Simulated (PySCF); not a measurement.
Gas-phase reaction: 2 c-Si3H6 + 6 SiH3 → 3 i-Si4H10

Computed with PySCF and rigid-rotor harmonic-oscillator thermochemistry at 1 bar. † marks an energy on the PBE0/def2-TZVP geometry and frequencies; other levels use their own. MP2 and CCSD(T) freeze the core. Open shells (unrestricted): SiH3 (multiplicity 2); the rest are closed-shell singlets. c-Si3H6: computed as isolated molecules; such fragments, hydroxides, amides, oligomers or adducts are transient or little studied in the gas. MP2 isn't extrapolated to the basis-set limit; its ΔH°(298 K) is -1204.7 kJ in def2-SVP and -1252.5 kJ in def2-TZVPP. CCSD(T) isn't extrapolated to the basis-set limit. The harmonic model lacks anharmonicity and excited electronic states, which grow with temperature; levels with a mode under 35 cm⁻¹ are left out. Internal rotation in i-Si4H10 is treated as a harmonic vibration of one conformer, which makes the entropy rough.

| level | ΔE electronic, kJ | ΔH°(298 K), kJ | ΔS°(298 K), J/K | ΔG°(1800 K), kJ |
|---|---|---|---|---|
| BLYP/def2-TZVP† | -1179 | -1126 | -690 | 26 |
| CCSD(T)/def2-SVP† | -1250 | -1197 | -690 | -45 |
| HF/def2-TZVP† | -1038 | -985 | -690 | 167 |
| MP2/def2-SVP† | -1257 | -1205 | -690 | -53 |
| MP2/def2-TZVPP† | -1305 | -1253 | -690 | -101 |
| PBE0/def2-SVP† | -1274 | -1221 | -690 | -69 |
| PBE0/def2-TZVP | -1264 | -1211 | -690 | -59 |
| LDA/def2-TZVP† | -1406 | -1353 | -690 | -201 |
| ωB97M-V/def2-TZVP† | -1334 | -1282 | -690 | -130 |
| ωB97X-V/def2-TZVP† | -1358 | -1305 | -690 | -153 |
ΔH° is lowest at LDA/def2-TZVP† and highest at HF/def2-TZVP†. No reference value is set beside these.
